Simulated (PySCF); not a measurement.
All values below come from PBE-D3(BJ)/def2-TZVP // PBE0-D4/def2-TZVP (PySCF). Gas-phase values, no solvent. 

Reference species (SMILES): `CB=C` (neutral, multiplicity 1).

```yaml
LUMO: -1.68 eV
HOMO: -5.08 eV
```

Changed species: `B(=C\C)/[H]`.

### Question
Give the shifts of the LUMO and HOMO.

### Answer
the LUMO drops by 0.67 eV, to -2.35 eV; the HOMO falls by 0.12 eV, to -5.20 eV.
